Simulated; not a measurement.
Input and output of a self-consistent single point for WS₂ (P3m1, 6 atoms in the cell) (unnamed code).

Method of the run: PBE (plane waves, PAW; the unnamed code).

The change in words: 1 x 1 x 1 supercell, one W atom moved by 0.02 angstrom along z. Reference geometry:
```
WS2
1.0
    1.57028    -2.71980     0.00000
    1.57028     2.71980     0.00000
    0.00000     0.00000    12.28304
W S
2 4
Direct
  0.33333   0.66667   0.25000
  0.66667   0.33333   0.75000
  0.33333   0.66667   0.87800
  0.66667   0.33333   0.37800
  0.66667   0.33333   0.12200
  0.33333   0.66667   0.62200
```

Reference input (self-consistent single point, DFT, PBE, plane waves, default PAW files): basis.ecutwfc = 420 eV; kpoints.mp_grid.grid = 9 9 2; hamiltonian.xc = pbe; hamiltonian.pseudopotentials = {kind: paw} (the program's default PAW files); scf.occupations.method = fermi_dirac; scf.occupations.width = 0.05 eV. This run's input differs from it in these lines:

Input for the unnamed code:
```diff
@@ -6,8 +6,8 @@
   atoms:
-    - { symbol: W, position_ang: [1.570275, 0.906599, 3.070760] }
-    - { symbol: W, position_ang: [1.570275, -0.906599, 9.212280] }
-    - { symbol: S, position_ang: [1.570275, 0.906599, 10.784509] }
-    - { symbol: S, position_ang: [1.570275, -0.906599, 4.642989] }
-    - { symbol: S, position_ang: [1.570275, -0.906599, 1.498531] }
-    - { symbol: S, position_ang: [1.570275, 0.906599, 7.640051] }
+    - { symbol: W, position_ang: [1.570275, 0.906600, 3.070760] }
+    - { symbol: W, position_ang: [1.570275, -0.906600, 9.232277] }
+    - { symbol: S, position_ang: [1.570275, 0.906600, 10.784509] }
+    - { symbol: S, position_ang: [1.570275, -0.906600, 4.642989] }
+    - { symbol: S, position_ang: [1.570275, -0.906600, 1.498531] }
+    - { symbol: S, position_ang: [1.570275, 0.906600, 7.640051] }
 basis:
```

Log, with long lists cut:

```
SCF iter   1: F=—  HF=-24382.693142 eV  |F-HF|=—  |Δ(HF+E_count)|=         —  Δρ=5.29e-3  dr2=1.38e-2  ethr=1.77e-3  ⟨swp⟩=6.2  Hψ=3574  notcnv=0
all-band conjugate gradients solve this SCF's bands
preconditioner: auto → Resta (q_TF=auto, 2.427 Å⁻¹)
SCF iter   2: F=—  HF=-24382.697770 eV  |F-HF|=—  |Δ(HF+E_count)|=   4.63e-3  Δρ=2.88e-3  dr2=2.49e-3  ethr=2.65e-5  ⟨swp⟩=2.1  Hψ=1283  notcnv=0
   [... lines left out ...]
SCF iter   4: F=—  HF=-24382.702368 eV  |F-HF|=—  |Δ(HF+E_count)|=   5.44e-4  Δρ=8.40e-5  dr2=1.23e-5  ethr=8.18e-7  ⟨swp⟩=2.0  Hψ=1132  notcnv=0
SCF iter   5: F=—  HF=-24382.702511 eV  |F-HF|=—  |Δ(HF+E_count)|=   1.43e-4  Δρ=2.61e-5  dr2=1.29e-6  ethr=2.36e-8  ⟨swp⟩=2.0  Hψ=1102  notcnv=0
SCF iter   6: F=—  HF=-24382.702511 eV  |F-HF|=—  |Δ(HF+E_count)|=   3.10e-7  Δρ=1.15e-5  dr2=3.46e-7  ethr=2.47e-9  ⟨swp⟩=2.0  Hψ=1105  notcnv=0
SCF iter   7: F=-24382.702511 eV  HF=-24382.702511 eV  |F-HF|=2.94e-8  |Δ(HF+E_count)|=   2.43e-8  Δρ=4.49e-6  dr2=6.46e-8  ethr=1.92e-10  ⟨swp⟩=7.6  Hψ=3263  notcnv=0
SCF 1 converged in 7 iterations: F = -24382.702511 eV  dr2 = 6.46e-8
Free energy (F): -24382.702511 eV
Internal energy: -24382.702510 eV  (E = F + TS)
E sigma→0 (E₀):  -24382.702511 eV
Entropy (-TS):   -0.000001 eV (-0.000 meV/atom)
Fermi energy:    12.427436 eV
--- Forces (eV/Å), atoms counted from 1 ---
  atom   1  W     -0.00000000     0.00000000     0.00342814
  atom   2  W     -0.00000000     0.00000000    -0.67287194
  atom   3  S      0.00000000    -0.00000000     0.51691510
  atom   4  S      0.00000000     0.00000000     0.17668317
  atom   5  S     -0.00000000     0.00000000    -0.17489109
  atom   6  S      0.00000000     0.00000000     0.15074332
--- Stress (GPa, compression-positive) ---
        5.968439      -0.000000      -0.000000
        0.000000       5.968439       0.000000
       -0.000000       0.000000       5.267120
  P = ⅓ Tr σ = 5.7347 GPa (57.347 kbar)
  The stress holds the Pulay correction. Without it, at fixed plane waves, as pw.x and ABINIT print it: P = 5.7050 GPa
```

The run converged in 7 iterations. Against the reference run the free energy rises by 1.1 meV/atom, the pressure moves little (5.71 to 5.73 GPa), the largest force goes from 0.176 to 0.673 eV/Å and the gap on the mesh hardly changes (1.071 to 1.066 eV).

The starting cell has typed, rounded lattice constants, without a prior relaxation at this level. Its lattice was rescaled by up to half a per cent. For this run, on top of that: 1 x 1 x 1 supercell, one W atom moved by 0.02 angstrom along z. Spin-orbit coupling is off. With a pressure of about 6 GPa the cell is away from its equilibrium volume at this level. The unnamed code's pressure includes its estimate of the finite-basis (Pulay) stress.
